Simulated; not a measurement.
# Mg on Ag(111): change of the work function, part 3 of 4

Aim: the work function of Ag(111) at several coverages of Mg (fcc site), and the dipole that each adsorbate carries.

Plane-wave DFT, PBE, built-in PAW.

So far, work function, upper face (eV): step 2 (the clean slab) 4.47; step 3 (37 atoms, coverage 0.111 ML, cell 3x3) 3.59.

## 4. Adsorbate added, k-mesh 6×6×1, coverage 0.25 ML

System of this step: Mg/Ag(111). The cell holds 17 atoms: 16 Ag and 1 Mg. Cell: a = 5.784 Å, b = 5.784 Å, c = 27.588 Å, α = 90.0°, β = 90.0°, γ = 60.0°. Vacuum lies along c.

Another coverage, to see how the dipoles act on each other as their distance changes.

input.yaml reads:

```yaml
crystal:
  lattice:
    - [5.7841334702, 1.0e-10, 0.0]
    - [2.892066735, 5.0092065241, 0.0]
    - [0.0, 0.0, 27.5881159926]
  atoms:
    - { symbol: Ag, position: [0.0, 0.0, 0.3262274235] }
    - { symbol: Ag, position: [0.1666666667, 0.1666666667, 0.4118208944] }
    - { symbol: Ag, position: [0.3333333333, 0.3333333333, 0.4984045679] }
    - { symbol: Ag, position: [0.0, 0.0, 0.5858044552] }
    - { symbol: Ag, position: [0.0, 0.5, 0.3262274235] }
    - { symbol: Ag, position: [0.1666666667, 0.6666666667, 0.4118208944] }
    - { symbol: Ag, position: [0.3333333333, 0.8333333333, 0.4984045679] }
    - { symbol: Ag, position: [0.0, 0.5, 0.5858044552] }
    - { symbol: Ag, position: [0.5, 0.0, 0.3262274235] }
    - { symbol: Ag, position: [0.6666666667, 0.1666666667, 0.4118208944] }
    - { symbol: Ag, position: [0.8333333333, 0.3333333333, 0.4984045679] }
    - { symbol: Ag, position: [0.5, 0.0, 0.5858044552] }
    - { symbol: Ag, position: [0.5, 0.5, 0.3262274235] }
    - { symbol: Ag, position: [0.6666666667, 0.6666666667, 0.4118208944] }
    - { symbol: Ag, position: [0.8333333333, 0.8333333333, 0.4984045679] }
    - { symbol: Ag, position: [0.5, 0.5, 0.5858044552] }
    - { symbol: Mg, position: [0.1666666667, 0.1666666667, 0.6737725765] }
kpoints:
  mp_grid: { grid: [6, 6, 1] }
hamiltonian:
  xc: pbe
scf:
  occupations: { method: fermi_dirac, width: 0.1 }
  convergence: { dr2_threshold: 1.0e-08 }
efield:
  axis: 3
  dipole_correction: true
  ramp_position: 0.97
  ramp_width: 0.06
relax:
  f_tol: 0.02
  max_steps: 60
  constraints: [{ sites: [0, 1, 4, 5, 8, 9, 12, 13] }]
output:
  dos: { projected: true, e_range: [-8, 4] }
  write_potential: true
  write_density: true
  volumetric_format: npy
  elf: true
```

Run with:

```console
$ dft run input.yaml --threads 4 --pin off --max-ram 16384MiB --backend cpu --events-out ev --progress --plain --runs-dir out
```

Numbers of over 12 decimals in the logs are rounded to 6 here.

Log:

```text
[...]
Crystal: 17 atoms, lattice volume = 799.336 Å³
Basis set: ecut = 420 eV, 15645 PW (Γ), exchange–correlation on 80×80×384 points (8 copies of the dense FFT grid, shifted against one another)
Bands: 189, of which v1, the nominal top of the filled ones, is band 157 counted from 1 (156 counted from 0)
Symmetry: 6 space group operations
[...]
k-points: 7 of 36 (time reversal used)
[...]
SCF iter   1: F=—  HF=-123369.644637 eV  |F-HF|=—  |Δ(HF+E_count)|=         —  Δρ=2.54e-3  dr2=2.47e0  ethr=1.77e-3  p=0.298 e·Å  D=6.74e-2 V/Å  ΔV_dip=-1.86 eV  dr2_dipole=1.71e0  V_vac-E_F(+/−)=2.67/4.53 eV  ⟨swp⟩=6.3  Hψ=5172  notcnv=0  defer=94
[...]
SCF iter   9: F=-123369.567763 eV  HF=-123369.567763 eV  |F-HF|=2.58e-8  |Δ(HF+E_count)|=   2.51e-8  Δρ=7.93e-7  dr2=5.45e-9  ethr=3.18e-12  p=0.192 e·Å  D=4.34e-2 V/Å  ΔV_dip=-1.20 eV  dr2_dipole=4.98e-11  V_vac-E_F(+/−)=3.26/4.45 eV  ⟨swp⟩=16.0  Hψ=9855  notcnv=0
SCF 1 converged in 9 iterations: F = -123369.567763 eV  dr2 = 5.45e-9
[...]
relax step   1: F+E_penalty+E_count = -123369.56776319 eV  Δ(F+E_penalty+E_count) = +0.000e0 eV  max|allowed force component| = 5.661e-1 eV/Å  Δτ_max = 0.0000 Å  (9 SCF iters, accepted)
[...]
SCF iter   9: F=-123369.626774 eV  HF=-123369.626774 eV  |F-HF|=1.06e-9  |Δ(HF+E_count)|=   2.11e-8  Δρ=5.60e-7  dr2=4.12e-9  ethr=3.18e-12  p=0.200 e·Å  D=4.52e-2 V/Å  ΔV_dip=-1.25 eV  dr2_dipole=2.22e-10  V_vac-E_F(+/−)=3.21/4.46 eV  ⟨swp⟩=13.0  Hψ=8512  notcnv=0
SCF 2 converged in 9 iterations: F = -123369.626774 eV  dr2 = 4.12e-9
relax step   2: F+E_penalty+E_count = -123369.62677450 eV  Δ(F+E_penalty+E_count) = -5.901e-2 eV  max|allowed force component| = 4.063e-1 eV/Å  Δτ_max = 0.1246 Å  (9 SCF iters, accepted)
SCF iter   1: F=—  HF=-123369.654663 eV  |F-HF|=—  |Δ(HF+E_count)|=         —  Δρ=1.33e-3  dr2=2.66e-2  ethr=7.79e-5  p=0.200 e·Å  D=4.53e-2 V/Å  ΔV_dip=-1.25 eV  dr2_dipole=3.28e-4  V_vac-E_F(+/−)=3.22/4.47 eV  ⟨swp⟩=6.3  Hψ=4695  notcnv=0  defer=113
[...]
SCF iter   9: F=-123369.649014 eV  HF=-123369.649014 eV  |F-HF|=6.29e-9  |Δ(HF+E_count)|=   3.42e-8  Δρ=7.39e-7  dr2=5.95e-9  ethr=3.18e-12  p=0.213 e·Å  D=4.81e-2 V/Å  ΔV_dip=-1.33 eV  dr2_dipole=8.86e-11  V_vac-E_F(+/−)=3.14/4.47 eV  ⟨swp⟩=13.7  Hψ=8571  notcnv=0
SCF 3 converged in 9 iterations: F = -123369.649014 eV  dr2 = 5.95e-9
relax step   3: F+E_penalty+E_count = -123369.64901385 eV  Δ(F+E_penalty+E_count) = -2.224e-2 eV  max|allowed force component| = 2.586e-1 eV/Å  Δτ_max = 0.1949 Å  (9 SCF iters, accepted)
[...]
relax step   4: F+E_penalty+E_count = -123369.66237919 eV  Δ(F+E_penalty+E_count) = -1.337e-2 eV  max|allowed force component| = 2.579e-2 eV/Å  Δτ_max = 0.0449 Å  (8 SCF iters, accepted)
SCF iter   1: F=—  HF=-123369.661973 eV  |F-HF|=—  |Δ(HF+E_count)|=         —  Δρ=8.13e-5  dr2=7.92e-5  ethr=2.93e-7  p=0.209 e·Å  D=4.72e-2 V/Å  ΔV_dip=-1.30 eV  dr2_dipole=2.07e-6  V_vac-E_F(+/−)=3.17/4.47 eV  ⟨swp⟩=3.3  Hψ=2712  notcnv=0  defer=71
[...]
SCF iter   6: F=-123369.662515 eV  HF=-123369.662515 eV  |F-HF|=2.81e-9  |Δ(HF+E_count)|=   2.28e-8  Δρ=8.25e-7  dr2=8.15e-9  ethr=3.18e-12  p=0.209 e·Å  D=4.73e-2 V/Å  ΔV_dip=-1.31 eV  dr2_dipole=7.50e-10  V_vac-E_F(+/−)=3.16/4.47 eV  ⟨swp⟩=12.0  Hψ=9137  notcnv=0
SCF 5 converged in 6 iterations: F = -123369.662515 eV  dr2 = 8.15e-9
[...]
relax step   5: F+E_penalty+E_count = -123369.66251538 eV  Δ(F+E_penalty+E_count) = -1.362e-4 eV  max|allowed force component| = 2.914e-3 eV/Å  Δτ_max = 0.0085 Å  (6 SCF iters, accepted)
[...]
SCF converged after 6 iterations
Free energy (F): -123369.662515 eV
[...]
Internal energy: -123369.450542 eV  (E = F + TS)
E sigma→0 (E₀):  -123369.556529 eV
Entropy (-TS):   -0.211973 eV (-12.469 meV/atom)
Fermi energy:    3.748033 eV
Dipole field:    D = 0.047319 V/Å  (p = 0.209026 e·Å, saw-weighted, corrected)
Work function:   Φ+ = 3.1631 eV   Φ− = 4.4685 eV
[...]
--- Forces (eV/Å), atoms counted from 1 ---
  atom   1  Ag     0.03225602     0.01862302    -0.15520907
  atom   2  Ag     0.00000000    -0.00000000     0.15884655
  atom   3  Ag    -0.00015412    -0.00008898    -0.00134968
  atom   4  Ag     0.00139469     0.00080523     0.00019425
  atom   5  Ag     0.00000000    -0.03724605    -0.15520907
  atom   6  Ag     0.01646844    -0.00950806     0.15538606
  atom   7  Ag    -0.00000000     0.00017796    -0.00134968
  atom   8  Ag     0.00000000    -0.00161045     0.00019425
  atom   9  Ag    -0.03225602     0.01862302    -0.15520907
  atom  10  Ag    -0.00000000     0.01901612     0.15538606
  atom  11  Ag     0.00015412    -0.00008898    -0.00134968
  atom  12  Ag    -0.00139469     0.00080523     0.00019425
  atom  13  Ag     0.00000000    -0.00000000    -0.15755203
  atom  14  Ag    -0.01646844    -0.00950806     0.15538606
  atom  15  Ag    -0.00000000     0.00000000    -0.00098362
  atom  16  Ag     0.00000000    -0.00000000     0.00291391
  atom  17  Mg     0.00000000     0.00000000    -0.00030079
  max |Σ_I F_I| component: 1.13e-5 eV/Å
--- Band table (eV; the first three rows and the last of 7) ---
  k-point 0: bands = [... 153 lower, 3.7522, 3.7909, 3.7909, 4.3965, 4.5205, 4.5205, 4.5546, 4.9791, ... 28 higher]
  k-point 1: bands = [... 153 lower, 3.0150, 3.5644, 3.6038, 3.6472, 4.1412, 4.1994, 4.3341, 4.7381, ... 28 higher]
  k-point 2: bands = [... 153 lower, 2.5577, 3.0521, 3.4303, 3.4422, 4.0130, 4.0183, 4.1962, 4.9388, ... 28 higher]
  k-point 6: bands = [... 153 lower, 1.1941, 2.1919, 2.5671, 2.6101, 3.6881, 4.4656, 4.5830, 5.1606, ... 28 higher]
--- Relaxed structure (5 steps of the walk, 5 accepted, 0 SCFs on fresh bases) ---
  F+E_penalty+E_count = -123369.66251538 eV   max|allowed force component| = 2.914e-3 eV/Å
  atoms:
[...]
- { symbol: Ag, position: [0.166667, 0.166667, 0.411821] }
    - { symbol: Ag, position: [0.333664, 0.333664, 0.498614] }
    - { symbol: Ag, position: [-0.0018108, -0.0018108, 0.585525] }
    - { symbol: Ag, position: [2.7755575615628914e-17, 0.500000, 0.326227] }
    - { symbol: Ag, position: [0.166667, 0.666667, 0.411821] }
    - { symbol: Ag, position: [0.333664, 0.832673, 0.498614] }
    - { symbol: Ag, position: [-0.0018108, 0.503622, 0.585525] }
    - { symbol: Ag, position: [0.500000, -1.7959490103280128e-17, 0.326227] }
    - { symbol: Ag, position: [0.666667, 0.166667, 0.411821] }
    - { symbol: Ag, position: [0.832673, 0.333664, 0.498614] }
    - { symbol: Ag, position: [0.503622, -0.0018108, 0.585525] }
    - { symbol: Ag, position: [0.500000, 0.500000, 0.326227] }
    - { symbol: Ag, position: [0.666667, 0.666667, 0.411821] }
    - { symbol: Ag, position: [0.833333, 0.833333, 0.498148] }
    - { symbol: Ag, position: [0.500000, 0.500000, 0.589410] }
    - { symbol: Mg, position: [0.166667, 0.166667, 0.663511] }
```

Run time: 2.5 min. Hardware: 4 threads of Intel Xeon Platinum 8259CL at 2.50GHz (Skylake/Cascade Lake), shared host; peak memory 3.5 GiB; 9.9 min of CPU time.

Step by step:

| step | energy less that of the first step (eV) | largest force component (eV/Å) |
| --- | --- | --- |
| 1 | 0.0000 | 0.5661 |
| 2 | -0.0590 | 0.4063 |
| 3 | -0.0813 | 0.2586 |
| 4 | -0.0946 | 0.0258 |
| 5 | -0.0948 | 0.0029 |

The run keeps the 6 symmetry operations that it works with, so distortions that break them were not tested.

The atoms that moved most (Å):

| atom | dx | dy | dz | length |
| --- | --- | --- | --- | --- |
| Mg17 | 0.000 | 0.000 | -0.283 | 0.283 |
| Ag16 | 0.000 | 0.000 | 0.099 | 0.099 |
| Ag4 | -0.016 | -0.009 | -0.008 | 0.020 |
| Ag12 | 0.016 | -0.009 | -0.008 | 0.020 |
| Ag8 | 0.000 | 0.018 | -0.008 | 0.020 |
| Ag15 | 0.000 | 0.000 | -0.007 | 0.007 |
| Ag11 | -0.003 | 0.002 | 0.006 | 0.007 |
| Ag7 | 0.000 | -0.003 | 0.006 | 0.007 |

Final coordinates:

```cif
data_structure
_symmetry_space_group_name_H-M 'P 1'
_symmetry_Int_Tables_number 1
_cell_length_a 5.7841
_cell_length_b 5.7841
_cell_length_c 27.5881
_cell_angle_alpha 90.000
_cell_angle_beta 90.000
_cell_angle_gamma 60.000
_cell_volume 799.34
loop_
_atom_site_label
_atom_site_type_symbol
_atom_site_fract_x
_atom_site_fract_y
_atom_site_fract_z
_atom_site_occupancy
Ag1 Ag 0.00000 0.00000 0.32623 1
Ag2 Ag 0.16667 0.16667 0.41182 1
Ag3 Ag 0.33366 0.33366 0.49861 1
Ag4 Ag 0.99819 0.99819 0.58553 1
Ag5 Ag 0.00000 0.50000 0.32623 1
Ag6 Ag 0.16667 0.66667 0.41182 1
Ag7 Ag 0.33366 0.83267 0.49861 1
Ag8 Ag 0.99819 0.50362 0.58553 1
Ag9 Ag 0.50000 0.00000 0.32623 1
Ag10 Ag 0.66667 0.16667 0.41182 1
Ag11 Ag 0.83267 0.33366 0.49861 1
Ag12 Ag 0.50362 0.99819 0.58553 1
Ag13 Ag 0.50000 0.50000 0.32623 1
Ag14 Ag 0.66667 0.66667 0.41182 1
Ag15 Ag 0.83333 0.83333 0.49815 1
Ag16 Ag 0.50000 0.50000 0.58941 1
Mg17 Mg 0.16667 0.16667 0.66351 1
```

This step gave:

| Quantity | Value |
| --- | --- |
| energy at zero smearing | -123369.5565 eV |
| work function, upper face | 3.163 eV |
| work function, lower face | 4.469 eV |
| dipole along the normal | 0.2090 e·Å |
| step between the vacuum levels | -1.305 eV |

The density of states has structure finer than the step of the table below, so its rows give means over 0.5 eV, whole bins alone (the curve runs from -8 to 1.98 eV). Peaks (eV: height): -4.75: 82.0, -4.63: 87.5, -4.54: 83.8, -3.88: 77.3, -3.52: 64.4, -3.07: 78.2, -2.98: 85.9.

Table of density of states by energy, zero at the Fermi level; means over each step:

energy (eV), density of states (states/eV a cell) and a bar:
```
     -7.5        0.1 
     -7.0        1.2 #
     -6.5        2.5 #
     -6.0       31.6 ################
     -5.5       45.1 #######################
     -5.0       40.3 ####################
     -4.5       59.0 ##############################
     -4.0       51.5 ##########################
     -3.5       51.3 ##########################
     -3.0       43.9 ######################
     -2.5        3.1 ##
     -2.0        5.4 ###
     -1.5        3.5 ##
     -1.0        4.3 ##
     -0.5        4.8 ##
      0.0        5.3 ###
      0.5        6.7 ###
      1.0        4.3 ##
      1.5        7.1 ####
```

Projected DOS per atom over height of the atomic layer and energy from the Fermi level. Layers: Ag4 Ag4 Ag4 Ag4 Mg from below.

Ten even steps from '_' (0.00 states/eV) to '@' (4.05 states/eV), each cell a mean:
```
__________
__________
__________
________..
__________
________..
__________
________..
________..
__________
------..__
@@%%%%**__
@@**%%@@__
@@++**@@__
@@@@%%@@__
++++++**__
**##**##__
--##**==__
__________
__________
__________
__________
```
Columns: height of the atomic layer (Å) from 9 to 18.3 (not evenly spaced); rows upwards: energy from the Fermi level (eV) from -7.96 to 1.95.

ELF in the ca plane at fractional y = 0.167, with atoms of Ag and Mg within 0.2 Å of it. It is the smooth field of the valence electrons, not physical close to the nuclei.

Ten even steps from '0' (0.00) to '9' (0.97), each cell a mean:
```
32111111111233211233322333478987642000000000
32111111111233211233322334567654210000000000
21112332111222111122211222333211000000000000
11124565311111111111111111100000000000000000
22125786322211111112211110000000000000000000
11124675311111111111111110000000000000000000
21113454211121111122211111111100000000000000
22111222111232211223222233455432100000000000
32111111111233211233322344578876421000000000
22111222111232211123222211258998753100000000
11113454211122111112222112116999874200000000
11124675311111111111231133413999985310000000
21125786321111111112231232412899986310000000
11124565311111111111222134304999975310000000
21112332111222111122223101027999864100000000
```
Columns run along c (16.0 Å, from fractional 0.34 to 0.92 of the cell), rows up along a (5.8 Å). Atoms in or near the plane, at fractional coordinates: Ag at (0.41, 0.17), Ag at (0.41, 0.67), Mg at (0.66, 0.17).

Valence density in the ca plane at fractional y = 0.167, with atoms of Ag and Mg within 0.2 Å of it. It is the smooth field of the valence electrons, not physical close to the nuclei.

Ten steps, logarithmic in the rise over the least value, from '0' (0 e/Å³) to '9' (23 e/Å³), each cell a mean:
```
32111111111343211234321000000000000000000000
32111111111343211234311000000000000000000000
21112443111222111122210000000000000000000000
11125776311111100111100000000000000000000000
11136998411111000011100000000000000000000000
11126887411111100011100000000000000000000000
21113665211121111112110000000000000000000000
32111222111233211233210000000000000000000000
32111111111344211234321000000000000000000000
32111222111233211123211000000000000000000000
11113665211121110112111134200000000000000000
11126887411111100011111378610000000000000000
11136998411111000011111489710000000000000000
11125776311111100111111256410000000000000000
21112343111222111122211111000000000000000000
```
Columns run along c (16.0 Å, from fractional 0.34 to 0.92 of the cell), rows up along a (5.8 Å). Atoms in or near the plane, at fractional coordinates: Ag at (0.41, 0.17), Ag at (0.41, 0.67), Mg at (0.66, 0.17).

Electrostatic potential energy in the ca plane at fractional y = 0.167, with atoms of Ag and Mg within 0.2 Å of it. With pseudopotentials it is smooth inside the atoms' cores, unlike the true potential.

Ten even steps from '0' (-32 eV) to '9' (7 eV), each cell a mean:
```
57999889998645789754689988899999999999999999
57999889998645789754689999999999999999999999
78987546899877899877799999999999999999999999
89973002589988999998999999999999999999999999
99961000489999999999999999999999999999999999
99962000489999999999999999999999999999999999
88985224799888999988899999999999999999999999
68998778998756799865689999999999999999999999
57999989998644789754589999999999999999999999
68998778998756799865688887889999999999999999
88985224799888999988888743578999999999999999
99962000489999999999997400058999999999999999
99961000489999999999997300058999999999999999
89973002589989999998998510268999999999999999
78987546899877899877788866788999999999999999
```
Columns run along c (16.0 Å, from fractional 0.34 to 0.92 of the cell; values clipped at the 3rd and 97th percentile), rows up along a (5.8 Å). Atoms in or near the plane, at fractional coordinates: Ag at (0.41, 0.17), Ag at (0.41, 0.67), Mg at (0.66, 0.17).

The relaxation took 5 steps and lowered the energy by 0.095 eV; the largest force on the free atoms ends at 0.0029 eV/Å.

By hand: a sheet of dipoles makes a step −p/(ε₀A) in the electron's potential. With e/ε₀ = 180.95 V·Å, p = 0.2090 e·Å and A = 28.97 Å², that is −180.95 × (0.2090) / 28.97 = -1.305 eV, and the two vacuum levels of the run differ by -1.305 eV.

The covered face has 3.16 eV, -1.31 eV against the clean one; the bare back face has moved by +0.02 eV, a measure of how thin the slab is.

## 5. Adsorbate added, k-mesh 6×6×1, coverage 0.5 ML

System of this step: Mg/Ag(111). The cell holds 18 atoms: 16 Ag and 2 Mg. Its edges and angles: a = 5.784 Å, b = 5.784 Å, c = 27.588 Å, α = 90.0°, β = 90.0°, γ = 60.0°. Vacuum lies along c.

Another coverage, to see how the dipoles act on each other as their distance changes.

input.yaml: that of step 4 with these lines changed.

```diff
@@ -23,2 +23,3 @@
     - { symbol: Mg, position: [0.1666666667, 0.1666666667, 0.6737725765] }
+    - { symbol: Mg, position: [0.6666666667, 0.1666666667, 0.6737725765] }
 kpoints:
```

Log:

```text
[...]
Crystal: 18 atoms, lattice volume = 799.336 Å³
Basis set: ecut = 420 eV, 15645 PW (Γ), exchange–correlation on 80×80×384 points (8 copies of the dense FFT grid, shifted against one another)
Bands: 195, of which v1, the nominal top of the filled ones, is band 162 counted from 1 (161 counted from 0)
Symmetry: 4 space group operations
[...]
- { symbol: Ag, position: [0.500000, 0.5, 0.326227] }
    - { symbol: Ag, position: [0.666667, 0.6666666667, 0.411821] }
    - { symbol: Ag, position: [0.834255, 0.831490, 0.498242] }
    - { symbol: Ag, position: [0.498998, 0.502003, 0.588924] }
    - { symbol: Mg, position: [0.194240, 0.111519, 0.668196] }
    - { symbol: Mg, position: [0.694240, 0.111519, 0.668196] }
[key lines of the parts left out:]
SCF converged after 7 iterations
Free energy (F): -125293.472420 eV
Fermi energy:    3.849788 eV
Dipole field:    D = 0.030256 V/Å  (p = 0.133651 e·Å, saw-weighted, corrected)
Work function:   Φ+ = 3.6625 eV   Φ− = 4.4971 eV
```

Elapsed: 6.4 min, on 4 threads; peak memory 4.2 GiB; 24 min of CPU time.

Relaxation path:

| step | energy less that of the first step (eV) | largest force component (eV/Å) |
| --- | --- | --- |
| 1 | 0.0000 | 0.2699 |
| 2 | -0.0446 | 0.1326 |
| 3 | -0.0574 | 0.0637 |
| 4 | -0.0621 | 0.0089 |
| 5 | -0.0626 | 0.0050 |
| 6 | -0.0627 | 0.0032 |

Forces are held to the 4 operations that the run works with; a distortion that breaks them can't arise in this run.

The atoms that moved most (Å):

| atom | dx | dy | dz | length |
| --- | --- | --- | --- | --- |
| Mg17 | 0.000 | -0.276 | -0.154 | 0.316 |
| Mg18 | 0.000 | -0.276 | -0.154 | 0.316 |
| Ag8 | 0.000 | 0.010 | 0.086 | 0.087 |
| Ag16 | 0.000 | 0.010 | 0.086 | 0.087 |
| Ag12 | 0.000 | -0.017 | -0.030 | 0.034 |
| Ag4 | 0.000 | -0.017 | -0.030 | 0.034 |
| Ag11 | 0.000 | 0.002 | 0.021 | 0.021 |
| Ag3 | 0.000 | 0.002 | 0.021 | 0.021 |

The relaxed structure:

```cif
data_structure
_symmetry_space_group_name_H-M 'P 1'
_symmetry_Int_Tables_number 1
_cell_length_a 5.7841
_cell_length_b 5.7841
_cell_length_c 27.5881
_cell_angle_alpha 90.000
_cell_angle_beta 90.000
_cell_angle_gamma 60.000
_cell_volume 799.34
loop_
_atom_site_label
_atom_site_type_symbol
_atom_site_fract_x
_atom_site_fract_y
_atom_site_fract_z
_atom_site_occupancy
Ag1 Ag 0.00000 0.00000 0.32623 1
Ag2 Ag 0.16667 0.16667 0.41182 1
Ag3 Ag 0.33318 0.33364 0.49918 1
Ag4 Ag 0.00167 0.99667 0.58472 1
Ag5 Ag 0.00000 0.50000 0.32623 1
Ag6 Ag 0.16667 0.66667 0.41182 1
Ag7 Ag 0.33426 0.83149 0.49824 1
Ag8 Ag 0.99900 0.50200 0.58892 1
Ag9 Ag 0.50000 0.00000 0.32623 1
Ag10 Ag 0.66667 0.16667 0.41182 1
Ag11 Ag 0.83318 0.33364 0.49918 1
Ag12 Ag 0.50167 0.99667 0.58472 1
Ag13 Ag 0.50000 0.50000 0.32623 1
Ag14 Ag 0.66667 0.66667 0.41182 1
Ag15 Ag 0.83426 0.83149 0.49824 1
Ag16 Ag 0.49900 0.50200 0.58892 1
Mg17 Mg 0.19424 0.11152 0.66820 1
Mg18 Mg 0.69424 0.11152 0.66820 1
```

[end of part 3 of 4]

[Logs are printed without paths, hosts, clocks, repeated set-up lines and the standing remarks that a program may print on its own settings, such as how far it seeks lower states.]

[Hosts, paths, dates, database ids (printed as entryN), source tags and the programs' standing remarks are cut or masked in the printed files.]

[Maps of the electrostatic potential energy from the program leave out the sawtooth potential of an applied field or a dipole correction, so their vacuum need not be flat; planar profiles and work functions include it.]

[The density of states shown here was stored with 400 of the rows of the run's finer table, so its peaks can read low, often by over a quarter, or be missed, and its means over a window can be off by a tenth or more.]
